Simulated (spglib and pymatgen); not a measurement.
# EuCd3: a form to analyse

An unreduced description of a crystal follows.

```xyz
4
Lattice="-0.6858 1.3798 -8.8340 -2.8136 -0.0792 -4.3453 -3.8043 3.4444 -0.6838" Properties=species:S:1:pos:R:3 pbc="T T T"
Cd    -1.7302     1.3907    -6.2040
Cd    -5.4583     4.2992   -10.0117
Cd    -4.6200     1.8475    -7.4255
Eu    -4.6963     2.3834    -4.3016
```

### Question
Determine the space group and list the independent atoms.

### Answer
Cubic, point group m-3m, Pearson symbol cF16; the primitive cell holds 4 atoms. Sites, in one of the equivalent choices of origin:

Space group Fm-3m (No. 225); a = 7.3218 Å, b = 7.3218 Å, c = 7.3218 Å, α = 90.00°, β = 90.00°, γ = 90.00°

```csv
atom,site,symmetry,x,y,z
Eu,4a,m-3m,0.0000,0.0000,0.0000
Cd,8c,-43m,0.2500,0.2500,0.2500
Cd,4b,m-3m,0.5000,0.5000,0.5000
```

Structure: Materials Project mp-864634, relaxed with DFT. Analysis: spglib and pymatgen, 0.01 Å.
